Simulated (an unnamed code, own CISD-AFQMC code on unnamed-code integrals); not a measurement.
H4Si2, SMILES `[SiH][SiH3]` (charge 0, multiplicity 1).

Cartesian coordinates (Å):
```xyz
6

Si     1.6720    -0.5845     0.6635
Si    -0.5808     0.0131     0.1027
H      2.1302     0.1374    -0.5983
H     -0.7069     1.4855    -0.0749
H     -0.9211    -0.6371    -1.1943
H     -1.5933    -0.4143     1.1013
```
Charge 0, multiplicity 1.

Frozen-core energies in cc-pVTZ from the unnamed code at a geometry from B3LYP-D3(BJ)/def2-TZVP; the HF reference has <S^2> = 0.00 (restricted, and unstable towards unrestricted orbitals) and the T1 diagnostic is 0.015.

| level | energy (Ha) |
|---|---|
| HF | -580.14170 |
| MP2 | -580.37340 |
| CCSD | -580.42055 |
| CCSD(T) | -580.43018 |

### Question
Estimate the energies of CCSDT, phaseless AFQMC, CISD trial (own CISD-AFQMC code on the unnamed code integrals; ±0.28 mHa) and CCSDT(Q), and give each level's difference from CCSDT(Q).

### Answer

| level | energy (Ha) | difference from CCSDT(Q) (mHa) |
|---|---|---|
| MP2 | -580.37340 | 58.80 |
| CCSD | -580.42055 | 11.64 |
| CCSD(T) | -580.43018 | 2.01 |
| CCSDT | -580.43171 | 0.48 |
| phaseless AFQMC, CISD trial (own CISD-AFQMC code on the unnamed code integrals; ±0.28 mHa) | -580.43153 | 0.66 |
| CCSDT(Q) | -580.43219 | 0.00 |
